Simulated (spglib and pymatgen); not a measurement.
```cif
data_Ho12Tl20
_chemical_formula_sum 'Ho12 Tl20'
_space_group_name_H-M_alt 'Cmcm'
_space_group_IT_number 63
_space_group_name_Hall '-C 2c 2'
_cell_length_a 10.28801
_cell_length_b 7.91967
_cell_length_c 10.59385
_cell_angle_alpha 90.000
_cell_angle_beta 90.000
_cell_angle_gamma 90.000
loop_
_space_group_symop_operation_xyz
  'x, y, z'
  '-x, -y, -z'
  '-x, -y, z+1/2'
  'x, y, -z+1/2'
  'x, -y, -z'
  '-x, y, z'
  '-x, y, -z+1/2'
  'x, -y, z+1/2'
  'x+1/2, y+1/2, z'
  '-x+1/2, -y+1/2, -z'
  '-x+1/2, -y+1/2, z+1/2'
  'x+1/2, y+1/2, -z+1/2'
  'x+1/2, -y+1/2, -z'
  '-x+1/2, y+1/2, z'
  '-x+1/2, y+1/2, -z+1/2'
  'x+1/2, -y+1/2, z+1/2'
loop_
_atom_site_label
_atom_site_type_symbol
_atom_site_symmetry_multiplicity
_atom_site_Wyckoff_symbol
_atom_site_fract_x
_atom_site_fract_y
_atom_site_fract_z
_atom_site_occupancy
Ho1 Ho 4 c 0.00000 0.61335 0.25000 1
Ho2 Ho 8 e 0.20707 0.00000 0.00000 1
Tl1 Tl 4 c 0.00000 0.00031 0.75000 1
Tl2 Tl 8 f 0.00000 0.29976 0.04257 1
Tl3 Tl 8 g 0.22799 0.28682 0.25000 1
```

**Question.** How many optical modes are there at Γ, of which symmetry, and which show in IR and Raman spectra?

**Answer.** Point group mmm, 16 atoms in the primitive cell, 48 modes. Γ = 7Ag + 7B1g + 4B2g + 6B3g + 3Au + 7B1u + 8B2u + 6B3u. Acoustic: B1u + B2u + B3u. IR active: 6B1u + 7B2u + 5B3u. Raman active: 7Ag + 7B1g + 4B2g + 6B3g. Silent: 3Au. (Labels as in phonopy's character tables, standard setting.)

Coordinates from mp-1188242 of the Materials Project (computed, not measured). (spglib and pymatgen; tolerance 0.01 Å.)
